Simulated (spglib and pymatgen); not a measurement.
Simulated powder pattern, Cu Kα, λ = 1.54184 Å (kinematic, ideal powder, no thermal factors, no anomalous dispersion; the 14 strongest lines at most, above 1 %, up to 2θ = 90°):

| 2θ (°) | I/Imax (%) |
|---|---|
| 27.24 | 11 |
| 30.98 | 96 |
| 31.02 | 53 |
| 31.08 | 14 |
| 31.77 | 100 |
| 33.49 | 40 |
| 34.21 | 21 |
| 35.52 | 13 |
| 36.53 | 16 |
| 41.02 | 34 |
| 43.49 | 15 |
| 44.76 | 11 |
| 52.31 | 17 |
| 61.09 | 13 |

Task: Which structure gives this pattern?
A. Dy6MnBi2, P-62m (No. 189), a = b = 8.2381 Å, c = 4.4034 Å, α = β = 90.00°, γ = 120.00°
B. Dy5CoBi2, Pnma (No. 62), a = 12.3511 Å, b = 8.8013 Å, c = 8.0457 Å, α = β = γ = 90.00°
C. Dy2Ga3Co, Cm (No. 8), a = 10.2925 Å, b = 4.2996 Å, c = 7.0553 Å, α = γ = 90.00°, β = 132.08°
D. Er5CoBi2, Pnma (No. 62), a = 12.2721 Å, b = 8.7160 Å, c = 7.9644 Å, α = β = γ = 90.00°

Result: B, Dy5CoBi2, Pnma (No. 62), a = 12.3511 Å, b = 8.8013 Å, c = 8.0457 Å, α = β = γ = 90.00°

Other candidates: Dy6MnBi2, DFT-relaxed, Materials Project mp-1207016; Dy2Ga3Co, DFT-relaxed, Materials Project mp-1225455; Er5CoBi2, DFT-relaxed, Materials Project mp-1213426.

Coordinates from mp-1213372 of the Materials Project (computed, not measured). By spglib and pymatgen, symprec 0.01 Å.
